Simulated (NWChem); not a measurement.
```tsv
	SMILES	formula	geometry optimised at
A	C=C1[O][GeH2][O]1	C2H4GeO2	B3LYP/6-31G* (spherical d)
B	[SiH3]C(Cl)=C=CCl	C3H4Cl2Si	PBE0/def2-SVP
C	[OH][Ge@@H]1[CH]=C[O]1	C2H4GeO2	B3LYP/6-31G* (spherical d)
D	N[Si@](O)(F)CF	CH5F2NOSi	PBE0/def2-SVP
```

**Question.** Rank by dipole moment, lowest first, as NWChem gives it at PBE/def2-SVP. Flexible species stand in one conformer each, which need not be the lowest.

**Answer.** D (0.42 D), B (1.21 D), C (1.66 D), A (3.32 D)
